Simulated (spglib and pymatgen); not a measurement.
**MgCo in Fd-3m**

```cif
data_Co48Mg48
_chemical_formula_sum 'Mg48 Co48'
_space_group_name_H-M_alt 'Fd-3m :1'
_space_group_IT_number 227
_space_group_name_Hall 'F 4d 2 3 -1d'
_cell_length_a 11.35368
_cell_length_b 11.35368
_cell_length_c 11.35368
_cell_angle_alpha 90.000
_cell_angle_beta 90.000
_cell_angle_gamma 90.000
loop_
_atom_site_label
_atom_site_type_symbol
_atom_site_symmetry_multiplicity
_atom_site_Wyckoff_symbol
_atom_site_fract_x
_atom_site_fract_y
_atom_site_fract_z
_atom_site_occupancy
Mg1 Mg 48 f 0.00000 0.00000 0.20127 1
Co1 Co 16 d 0.62500 0.62500 0.62500 1
Co2 Co 32 e 0.42254 0.42254 0.42254 1
```

**Question.** Do the factor-group analysis of the Γ-point phonons.

**Answer.** Point group m-3m, 24 atoms in the primitive cell, 72 modes. Γ = 2A1g + 2Eg + 3T1g + 5T2g + 3A2u + 3Eu + 7T1u + 4T2u. Acoustic: T1u. IR active: 6T1u. Raman active: 2A1g + 2Eg + 5T2g. Silent: 3T1g + 3A2u + 3Eu + 4T2u. (Labels as in phonopy's character tables, standard setting.)

**Question.** Which tensor components does the point group allow?

**Answer.** Point group: m-3m
Centre of inversion: yes
Chiral (Sohncke) group: no
Spontaneous polarisation: forbidden
Dielectric tensor: 1 independent; non-zero ε11, ε22, ε33
Piezoelectric tensor: all zero
Elastic tensor: 3 independent; non-zero C11, C12, C13, C22, C23, C33, C44, C55, C66

(Cartesian frame: a along x, b in the xy plane; Voigt indices.)

Structure: Materials Project mp-542488, relaxed with DFT. (spglib and pymatgen; tolerance 0.01 Å.)
